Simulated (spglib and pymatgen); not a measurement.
```xyz
14
Lattice="-2.9839 2.9839 4.4727 2.9839 -2.9839 4.4727 2.9839 2.9839 -4.4727" Properties=species:S:1:pos:R:3 pbc="T T T"
Ni     2.9839     0.0000     2.2363
Ni     0.0000     0.0000     4.4727
Rh    -1.4920     2.9839     3.3545
Rh     0.0000     4.4759     1.1182
Rh     1.4920     2.9839     3.3545
Rh     0.0000     1.4920     1.1182
O      0.0000     1.5504     3.1879
O      1.5504     0.0000     5.7575
O      2.9839     1.4335    -1.2848
O      1.4335     2.9839     1.2848
O      2.9839    -1.5504     3.5212
O      1.4335     0.0000     0.9515
O      2.9839     1.5504     3.5212
O      4.5343     0.0000     0.9515
```

Question: Find the space group, the conventional cell and the occupied Wyckoff positions.

Answer: Tetragonal, point group 4/mmm, Pearson symbol tI28; the primitive cell holds 14 atoms. Sites, in one of the equivalent choices of origin:

Space group I4₁/amd, origin choice 1 (No. 141); a = b = 5.968 Å, c = 8.945 Å, α = β = γ = 90.00°

```csv
atom,site,symmetry,x,y,z
Ni,4b,-4m2,0.0000,0.0000,0.5000
Rh,8c,.2/m.,0.0000,0.2500,0.1250
O,16h,.m.,0.2402,0.0000,0.1064
```

Coordinates from mp-636519 of the Materials Project (computed, not measured). By spglib and pymatgen, symprec 0.01 Å.
